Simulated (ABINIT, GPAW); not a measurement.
An ABINIT input for a self-consistent single point of Be3N2 (P1, 5 atoms in the cell) (DFT, PBEsol, plane waves, norm-conserving pseudopotentials (PseudoDojo nc-sr-04 PBEsol standard)):

```
# Be3N2, PseudoDojo nc-sr-04 PBEsol standard
pp_dirpath "./"
pseudos "Be.upf, N.upf"
acell 5.2183350740 5.2183361629 8.6430025817
rprim
         1.0000000000    0.0000000000    0.0000000000
        -0.4999998957    0.8660254640    0.0000000000
         0.0000000000    0.0000000000    1.0000000000
natom 5
ntypat 2
znucl 4 7
typat 1 1 1 2 2
xred
         0.9982770000    0.9879480000    0.0034780000
         0.6706500000    0.3337580000    0.6507510000
         0.3371750000    0.6710140000    0.3516000000
         0.3238900000    0.6685910000    0.7446760000
         0.6700080000    0.3386890000    0.2494960000
ecut 1197 eV
occopt 1
nband 14
kptopt 1
ngkpt 11 11 6
nshiftk 1
shiftk 0 0 0
nstep 100
toldfe 1.0e-09
prtwf 0
prtden 0
```

Task: Write the same calculation as an input for GPAW.

Result: One input that does it (others would too):

```python
from ase import Atoms
from ase.units import GPa
from gpaw import GPAW, PW

atoms = Atoms(['Be', 'Be', 'Be', 'N', 'N'],
              cell=[[2.761424, 0.000000, 0.000000],
                    [-1.380712, 2.391464, 0.000000],
                    [0.000000, 0.000000, 4.573680]],
              scaled_positions=[[-0.001723, -0.012052, 0.003478],
                                [0.670650, 0.333758, 0.650751],
                                [0.337175, 0.671014, 0.351600],
                                [0.323890, 0.668591, 0.744676],
                                [0.670008, 0.338689, 0.249496]],
              pbc=True)

calc = GPAW(mode=PW(900),
            xc='PBEsol',
            kpts={'size': (11, 11, 6), 'gamma': True},
            occupations={'name': 'fixed-uniform'},
            nbands=-6,
            convergence={'density': 1e-05, 'energy': 1e-05, 'bands': -4},
            symmetry={'symmorphic': False, 'tolerance': 0.0005},
            maxiter=120,
            txt='-')

atoms.calc = calc

energy = atoms.get_potential_energy()
print('Energy (eV):', round(energy, 6))
forces = atoms.get_forces()
print('Forces (eV/Ang):')
print(forces.round(5))
stress = atoms.get_stress()
print('Stress (GPa, Voigt):', (stress / GPa).round(4))
```

Basis, cutoffs, solver keys and any potentials are the target program's own. This input uses DFT PBEsol, plane waves, GPAW PAW datasets PBEsol (made by gpaw-setup).

The starting cell comes from a database of computed structures (which also holds hypothetical and non-ambient phases and stackings), without a prior relaxation at this level. Its atoms were displaced at random from the sites of space group no. 164. For this run, on top of that: lattice scaled by 0.98.
